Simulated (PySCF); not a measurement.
Gas-phase reaction: borazine + 6 HCl → 3 BCl2NH2 + 3 H2

Method: PySCF energies plus ideal-gas RRHO corrections (1 bar). † marks an energy on the PBE0/def2-TZVP geometry and frequencies; other levels use their own. MP2 freezes the core. 6-31G* has spherical d functions here. All species are closed-shell singlets. B3LYP is the form with VWN-RPA correlation. BCl2NH2: computed as isolated molecules; such fragments, hydroxides, amides, oligomers or adducts are transient or little studied in the gas. MP2 isn't extrapolated to the basis-set limit; its ΔH°(298 K) is -217.9 kJ in def2-SVP and -204.5 kJ in def2-TZVPP. The harmonic model lacks anharmonicity and excited electronic states, which grow with temperature; levels with a mode under 35 cm⁻¹ are left out. Internal rotation in BCl2NH2 is treated as a harmonic vibration of one conformer, which makes the entropy rough.

ΔH° and ΔS° at 298 K: B3LYP/6-31G* -227 kJ, -134 J/K; B3LYP/def2-TZVP† -173 kJ, -135 J/K; BLYP/def2-TZVP† -180 kJ, -135 J/K; M06-2X/def2-TZVP† -205 kJ, -135 J/K; MP2/def2-TZVPP† -205 kJ, -135 J/K.

With the heat capacities included, give log10 K (1 bar) at 600, 1400, 1800, 2000, 2500 K from B3LYP/6-31G*, B3LYP/def2-TZVP†, BLYP/def2-TZVP†, M06-2X/def2-TZVP†, MP2/def2-TZVPP†.


```csv
T (K),B3LYP/6-31G*,B3LYP/def2-TZVP†,BLYP/def2-TZVP†,M06-2X/def2-TZVP†,MP2/def2-TZVPP†
600,13.1,8.4,9.0,11.2,11.1
1400,2.7,0.6,0.8,1.8,1.8
1800,1.0,-0.7,-0.5,0.3,0.3
2000,0.4,-1.1,-0.9,-0.2,-0.3
2500,-0.7,-1.9,-1.7,-1.2,-1.2
```
